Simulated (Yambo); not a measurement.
Yambo run on Cs2PtC2 (space group P-3m1, No. 164). The wavefunctions are LDA (pw.x of Quantum ESPRESSO, ONCV potentials, scalar-relativistic) ones on a 3×3×2 mesh (22 occupied bands); a = b = 5.701 Å, c = 5.213 Å, α = β = 90.00°, γ = 120.00°.

Yambo input:

```
rim_cut
gw0
dyson
el_el_corr
HF_and_locXC
ppa
em1d
RandQpts= 1000000
RandGvec= 1 Ry
EXXRLvcs= 84 Ry
VXCRLvcs= 336 Ry
Chimod= "HARTREE"
% BndsRnXp
 5 | 114 |
%
NGsBlkXp= 4 Ry
% LongDrXp
 1.0 | 1.0 | 1.0 |
%
PPAPntXp= 27.2114 eV
% GbndRnge
 1 | 114 |
%
GTermKind= "BG"
DysSolver= "n"
ExtendOut
% QPkrange
 2 | 2 | 22 | 23 |
 4 | 4 | 22 | 22 |
%
```

k points by index: 2 = A, 4 = (0, 0.333, -0.5).

The o-*.qp file then holds:

```
#    K-point    Band    Eo [eV]    E [eV]    E-Eo [eV]    Vxc [eV]    Vnlxc [eV]    Sc|Eo [eV]    Sc|E [eV]    dSc/dw|Eo [eV]    Re(Z)    Im(Z)
#
    2    22    -0.052623    -0.118503    -0.065880    -18.20112    -21.37482    3.088728    3.107828    -7.871487    0.775628    -0.001738
    2    23    1.172660    1.900708    0.728049    -9.631958    -5.803283    -2.935409    -3.100627    -6.174149    0.815063    -0.001421
    4    22    0.000000    -0.060443    -0.060443    -18.17059    -21.28351    3.034987    3.052468    -7.850590    0.776090    -0.001728
```
(The two width columns are left out.) Convergence of these settings isn't established.

Spin-orbit coupling is not included.

Geometry of the Materials Project entry, not relaxed at this level.
